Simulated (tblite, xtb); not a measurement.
p-xylylene (C8H8), singlet, at a GFN2-xTB geometry. Base run: xtb with GFN1-xTB.

Geometry (Å):
```xyz
16

C     -2.7805     0.0431    -0.0223
C     -1.4345     0.0222    -0.0115
C     -0.6914    -1.1292     0.4546
C      0.6488    -1.1500     0.4654
C      1.4345    -0.0222     0.0115
C      2.7805    -0.0431     0.0223
C      0.6914     1.1292    -0.4546
C     -0.6488     1.1500    -0.4654
H     -3.3603    -0.7983     0.3163
H     -3.3285     0.9019    -0.3700
H     -1.2618    -1.9812     0.7975
H      1.1869    -2.0191     0.8172
H      3.3603     0.7983    -0.3163
H      3.3285    -0.9019     0.3700
H      1.2618     1.9812    -0.7975
H     -1.1869     2.0191    -0.8172
```
All else is at xtb's defaults.
Base energy -21.14930 Eh.

Programs used: tblite, xtb; a row that names a program was run with it.

The base run was repeated with changes; each row names its change, and settings that it needs were set with it.

| change | ΔE vs base (kcal/mol) | HOMO-LUMO gap (eV) | SCF cycles |
|---|---|---|---|
| base | 0.000 | 2.17 | 9 |
| acc = 0.1 | 0.000 | 2.17 | 9 |
| acc = 30 | 0.000 | 2.17 | 7 |
| acc = 0.0001 | 0.000 | 2.17 | 12 |
| program = tblite; method = gfn1; option = (--efield, 0,0,0.1) | -0.025 | - | - |
| program = tblite; method = gfn1; option = (--guess, eeq) | 0.000 | - | - |
| program = tblite; method = gfn1; option = (--alpb, water) | [?] | - | - |
| etemp = 10000 | [?] | 2.17 | 9 |
| file = coord | 0.000 | 2.17 | 9 |
| alpb = ch2cl2 | [?] | 2.17 | 9 |

**Question.** Complete the blanks.

**Answer.** 
- program = tblite; method = gfn1; option = (--alpb, water), ΔE vs base (kcal/mol): -0.84
- etemp = 10000, ΔE vs base (kcal/mol): -28.53
- alpb = ch2cl2, ΔE vs base (kcal/mol): -6.17

ALPB and GBSA are two models with their own fitted parameters for each solvent, which aren't always the measured dielectric constant.
